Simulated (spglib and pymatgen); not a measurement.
Simulated powder pattern, Cu Kα, λ = 1.54184 Å (kinematic, ideal powder, no thermal factors, no anomalous dispersion; the 14 strongest lines at most, above 1 %, up to 2θ = 90°):

| 2θ (°) | I/Imax (%) |
|---|---|
| 23.34 | 8.5 |
| 33.39 | 54 |
| 34.51 | 26 |
| 34.83 | 100 |
| 36.98 | 17 |
| 40.42 | 17 |
| 40.45 | 37 |
| 41.29 | 35 |
| 53.19 | 8.9 |
| 54.87 | 14 |
| 56.62 | 10 |
| 59.16 | 11 |
| 66.15 | 18 |
| 71.12 | 12 |

Task: To which candidate does the pattern belong?
A. YbZnPd, Pnma (No. 62), a = 6.9884 Å, b = 4.3731 Å, c = 7.7778 Å, α = β = γ = 90.00°
B. YbZnIn, P6₃/mmc (No. 194), a = b = 4.7547 Å, c = 7.1880 Å, α = β = 90.00°, γ = 120.00°
C. Yb(ZnAs)2, P-3m1 (No. 164), a = b = 4.1836 Å, c = 6.9650 Å, α = β = 90.00°, γ = 120.00°
D. YbZnAu, Pnma (No. 62), a = 7.1401 Å, b = 4.3557 Å, c = 8.1630 Å, α = β = γ = 90.00°

Result: A, YbZnPd, Pnma (No. 62), a = 6.9884 Å, b = 4.3731 Å, c = 7.7778 Å, α = β = γ = 90.00°

Other candidates: YbZnAu, DFT-relaxed, Materials Project mp-13027; Yb(ZnAs)2, DFT-relaxed, Materials Project mp-10314; YbZnIn, DFT-relaxed, Materials Project mp-1077753.

Structure: Materials Project mp-13025, relaxed with DFT. Worked out with spglib and pymatgen to 0.01 Å.
